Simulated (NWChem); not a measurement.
Molecule: CH₃FOPb, singlet; SMILES C[O][Pb][F]

```xyz
7

Pb     0.2559    -0.3477    -0.0005
F     -1.8057    -0.2306     0.0007
O      0.5139     1.7280     0.0007
C     -0.5016     2.6849     0.0010
H     -1.1635     2.6124     0.8849
H     -0.0523     3.6949     0.0048
H     -1.1591     2.6172    -0.8866
```
Atoms are numbered in this order, from 1.

This is a stationary point of PBE0/def2-SVP with def2 effective core potentials on Pb (NWChem), point group Cs. Low-valent species are run as closed-shell singlets; no triplet was tried in these runs. def2 effective core potentials on Pb; no spin-orbit coupling.

**Question.** Is it a minimum? If not, what does it relax to?

**Answer.** No. It has an imaginary frequency of 131i cm⁻¹. Following that mode (on a finer grid) lowers the energy by 1.1 kcal/mol and ends, with real frequencies alone, at point group Cs:
```xyz
7

Pb     0.2124    -0.4155     0.0066
F     -1.7751    -0.2481    -0.5431
O      0.4561     1.6438     0.2923
C     -0.5487     2.5964     0.1055
H     -0.7289     3.1580     1.0423
H     -0.2434     3.3366    -0.6589
H     -1.5090     2.1523    -0.2152
```
